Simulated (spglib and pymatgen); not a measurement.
Simulated powder pattern, Cu Kα1, λ = 1.54056 Å (kinematic, ideal powder, no thermal factors, no anomalous dispersion; the 14 strongest lines at most, above 1 %, up to 2θ = 90°):

```csv
2θ (°),I/Imax (%)
22.61,47
25.56,74
29.80,47
30.87,100
31.01,26
37.60,38
42.20,20
43.47,18
48.40,14
48.70,37
51.11,25
52.51,20
53.60,19
70.47,17
```

Question: Pick the candidate that matches the pattern.
A. PbS, Cmcm (No. 63), a = 4.1599 Å, b = 11.9826 Å, c = 4.2793 Å, α = β = γ = 90.00°
B. ZnS, F-43m (No. 216), a = b = c = 5.3874 Å, α = β = γ = 90.00°
C. PbS2, I4/mcm (No. 140), a = b = 6.1499 Å, c = 7.5532 Å, α = β = γ = 90.00°
D. TePb, Fm-3m (No. 225), a = b = c = 6.5418 Å, α = β = γ = 90.00°

Answer: A, PbS, Cmcm (No. 63), a = 4.1599 Å, b = 11.9826 Å, c = 4.2793 Å, α = β = γ = 90.00°

Other candidates: PbS2, DFT-relaxed, Materials Project mp-1025039; TePb, DFT-relaxed, Materials Project mp-19717; ZnS, DFT-relaxed, Materials Project mp-10695.

The structure is the DFT-relaxed one (GGA, GGA+U or r2SCAN) of Materials Project entry mp-1018115. By spglib and pymatgen, symprec 0.01 Å.
